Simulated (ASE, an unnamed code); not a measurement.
One thermal frame of HfO2 (fluorite type; a high-temperature form), cell Hf32O64, begun in the crystal structure [in the CHGNet run: it stayed crystalline; mean temperature 1581 K (target 1520 K); density 9.80 g/cm³, volume +9 % from the start crystal's; mean pressure 0.8 GPa against a target of 0], 1520 K, computed in the unnamed code (plane waves, PAW) at several levels on the same positions and k-sampling (Γ only); no spin polarisation or spin-orbit coupling.

The frame comes from MD with CHGNet (ASE). The base level is PBE (cutoff 420 eV), whose static pressure on this k-sampling is -0.1 GPa. On the run's last frame a denser k-mesh moved the forces by 0.015 eV/Å rms, the static pressure by -0.04 GPa and the free energy by -4 meV/atom, which is about how far such values are converged. That check is the base level's. Differences between levels on one k-sampling err less than the absolute values. Cutoffs of the other levels: 500 eV for r2SCAN, the files' default (420 eV for most) otherwise. Volume per atom 11.89 Å³.

```
level   static pressure less the base's (GPa)  rms force change from the base (eV/Å)  gap at the supercell's Γ (eV)                           cost
------  -------------------------------------  -------------------------------------  -----------------------------  -----------------------------
PBE                                         0                                      0                           2.83                         (base)
r2SCAN                                   -5.6                                   0.09                           3.20  around 3 core-minutes (rough)
```

The unnamed code is an electronic-structure program.
